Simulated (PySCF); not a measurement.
Gas-phase reaction: 2 HSO₃F + S ⇌ 2 SO₂ + 2 FO + H₂S

Computed with PySCF and rigid-rotor harmonic-oscillator thermochemistry at 1 bar. The comparison is the NASA 1993 polynomial table, which mixes measured and estimated data. † marks an energy on the PBE0/def2-TZVP geometry and frequencies; other levels use their own. Open shells (unrestricted): S (multiplicity 3), FO (multiplicity 2); the rest are closed-shell singlets. Spin-orbit splitting is ignored; it lowers the true energy and changes the entropy of S, FO. The table's entry may be an old estimate for HSO₃F, FO (not checked at source).

PBE0/def2-QZVP† gives ΔH°(298 K) = 828.3 kJ.

Question: What does PBE0/def2-TZVP give, and where does the table lie?

Answer: PBE0/def2-TZVP: 821.0 kJ. Table: 832.7 kJ.
